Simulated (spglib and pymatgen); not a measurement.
Space group C2 (No. 5); a = 11.703 Å, b = 5.304 Å, c = 8.348 Å, α = γ = 90.00°, β = 98.66°

| atom | site | symmetry | x | y | z |
|---|---|---|---|---|---|
| Cu | 4c | 1 | 0.1413 | 0.0192 | 0.4315 |
| Cu | 4c | 1 | 0.2102 | 0.5049 | 0.1391 |
| Ni | 2a | 2 | 0.0000 | 0.9998 | 0.0000 |
| Ge | 4c | 1 | 0.0748 | 0.4932 | 0.7212 |
| S | 2b | 2 | 0.5000 | 0.2515 | 0.5000 |
| S | 4c | 1 | 0.0689 | 0.2472 | 0.2080 |
| S | 4c | 1 | 0.2190 | 0.2601 | 0.6458 |
| S | 4c | 1 | 0.3588 | 0.2622 | 0.0733 |

Q: List all atoms of the conventional cell.

A: 28 atoms, in fractional coordinates:

```tsv
atom	x	y	z
Cu	0.1413	0.0192	0.4315
Cu	0.3587	0.5192	0.5685
Cu	0.6413	0.5192	0.4315
Cu	0.8587	0.0192	0.5685
Cu	0.2102	0.5049	0.1391
Cu	0.2898	0.0049	0.8609
Cu	0.7102	0.0049	0.1391
Cu	0.7898	0.5049	0.8609
Ni	0.0000	0.9998	0.0000
Ni	0.5000	0.4998	0.0000
Ge	0.0748	0.4932	0.7212
Ge	0.4252	0.9932	0.2788
Ge	0.5748	0.9932	0.7212
Ge	0.9252	0.4932	0.2788
S	0.0000	0.7515	0.5000
S	0.5000	0.2515	0.5000
S	0.0689	0.2472	0.2080
S	0.4311	0.7472	0.7920
S	0.5689	0.7472	0.2080
S	0.9311	0.2472	0.7920
S	0.2190	0.2601	0.6458
S	0.2810	0.7601	0.3542
S	0.7190	0.7601	0.6458
S	0.7810	0.2601	0.3542
S	0.1412	0.7622	0.9267
S	0.3588	0.2622	0.0733
S	0.6412	0.2622	0.9267
S	0.8588	0.7622	0.0733
```

Structure: Materials Project mp-1104755, relaxed with DFT. By spglib and pymatgen, symprec 0.01 Å.
